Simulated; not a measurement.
A self-consistent single point of HfB₂ (P6mm, 3 atoms in the cell) with the unnamed code.

Computed with PBE (plane waves, PAW; the unnamed code).

The change in words: lattice scaled by 0.98; kpoints.mp_grid.grid: 12 12 10 → 23 23 18. Reference geometry:
```yaml
crystal:
  lattice:
    - [1.57471, -2.72748, 0.00000]
    - [1.57471, 2.72748, 0.00000]
    - [0.00000, 0.00000, 3.49044]
  atoms:
    - { symbol: Hf, position: [0.00000, 0.00000, 0.01432] }
    - { symbol: B, position: [0.33333, 0.66667, 0.50000] }
    - { symbol: B, position: [0.66667, 0.33333, 0.50000] }
```

Reference input (self-consistent single point, DFT, PBE, plane waves, default PAW files): basis.ecutwfc = 420 eV; kpoints.mp_grid.grid = 12 12 10; hamiltonian.xc = pbe; hamiltonian.pseudopotentials = {kind: paw} (the program's default PAW files); scf.occupations.method = gaussian; scf.occupations.width = 0.1 eV. This run's input differs from it in these lines:

Input for the unnamed code:
```diff
@@ -2,9 +2,9 @@
   lattice:
-    - [1.574710, -2.727478, 0.000000]
-    - [1.574710, 2.727478, 0.000000]
-    - [0.000000, 0.000000, 3.490440]
+    - [1.543216, -2.672928, 0.000000]
+    - [1.543216, 2.672928, 0.000000]
+    - [0.000000, 0.000000, 3.420631]
   atoms:
-    - { symbol: Hf, position_ang: [0.000000, 0.000000, 0.050001] }
-    - { symbol: B, position_ang: [1.574710, 0.909161, 1.745220] }
-    - { symbol: B, position_ang: [1.574710, -0.909161, 1.745220] }
+    - { symbol: Hf, position_ang: [0.000000, 0.000000, 0.049001] }
+    - { symbol: B, position_ang: [1.543216, 0.890978, 1.710316] }
+    - { symbol: B, position_ang: [1.543216, -0.890978, 1.710316] }
 basis:
@@ -12,3 +12,3 @@
 kpoints:
-  mp_grid: { grid: [12, 12, 10] }
+  mp_grid: { grid: [23, 23, 18] }
 hamiltonian:
```

Log, with long lists cut:

```
SCF iter   1: F=—  HF=-16036.114034 eV  |F-HF|=—  |Δ(HF+E_count)|=         —  Δρ=1.52e-3  dr2=5.63e-4  ethr=1.77e-3  ⟨swp⟩=4.2  Hψ=43795  notcnv=0
all-band conjugate gradients solve this SCF's bands
preconditioner: auto → none
SCF iter   2: F=—  HF=-16036.113850 eV  |F-HF|=—  |Δ(HF+E_count)|=   1.84e-4  Δρ=8.92e-4  dr2=2.38e-4  ethr=1.76e-6  ⟨swp⟩=2.1  Hψ=23737  notcnv=0
SCF iter   3: F=—  HF=-16036.113753 eV  |F-HF|=—  |Δ(HF+E_count)|=   9.65e-5  Δρ=4.06e-4  dr2=7.34e-5  ethr=7.43e-7  ⟨swp⟩=2.0  Hψ=19260  notcnv=0  defer=1
SCF iter   4: F=—  HF=-16036.113710 eV  |F-HF|=—  |Δ(HF+E_count)|=   4.39e-5  Δρ=1.01e-4  dr2=2.11e-6  ethr=2.29e-7  ⟨swp⟩=2.0  Hψ=19584  notcnv=0
SCF iter   5: F=—  HF=-16036.113709 eV  |F-HF|=—  |Δ(HF+E_count)|=   5.90e-7  Δρ=2.68e-5  dr2=7.50e-8  ethr=6.58e-9  ⟨swp⟩=2.0  Hψ=17949  notcnv=0
SCF iter   6: F=-16036.113709 eV  HF=-16036.113709 eV  |F-HF|=2.47e-8  |Δ(HF+E_count)|=   1.33e-7  Δρ=9.41e-6  dr2=3.56e-8  ethr=2.35e-10  ⟨swp⟩=5.1  Hψ=49724  notcnv=0
SCF 1 converged in 6 iterations: F = -16036.113709 eV  dr2 = 3.56e-8
Free energy (F): -16036.113709 eV
Internal energy: -16036.112237 eV  (E = F + TS)
E sigma→0 (E₀):  -16036.112973 eV
Entropy (-TS):   -0.001472 eV (-0.491 meV/atom)
Fermi energy:    21.676580 eV
--- Forces (eV/Å), atoms counted from 1 ---
  atom   1  Hf     0.00000000     0.00000000    -0.91178181
  atom   2  B      0.00000000    -0.00000000     0.45585114
  atom   3  B     -0.00000000     0.00000000     0.45585114
--- Stress (GPa, compression-positive) ---
       16.834954      -0.000000       0.000000
       -0.000000      16.834954       0.000000
        0.000000      -0.000000      15.025513
  P = ⅓ Tr σ = 16.2318 GPa (162.318 kbar)
  The stress holds the Pulay correction. Without it, at fixed plane waves, as pw.x and ABINIT print it: P = 16.0210 GPa
```

The run converged in 6 iterations. Against the reference run the free energy rises by 28.0 meV/atom, the pressure goes from -0.60 to 16.23 GPa and the largest force goes from 0.757 to 0.912 eV/Å.

The starting cell has typed, rounded lattice constants, without a prior relaxation at this level. Its lattice was rescaled by up to half a per cent. One atom was moved a little off its site on purpose. For this run, on top of that: lattice scaled by 0.98. With a pressure of about 16 GPa the cell is away from its equilibrium volume at this level. The unnamed code's pressure includes its estimate of the finite-basis (Pulay) stress.
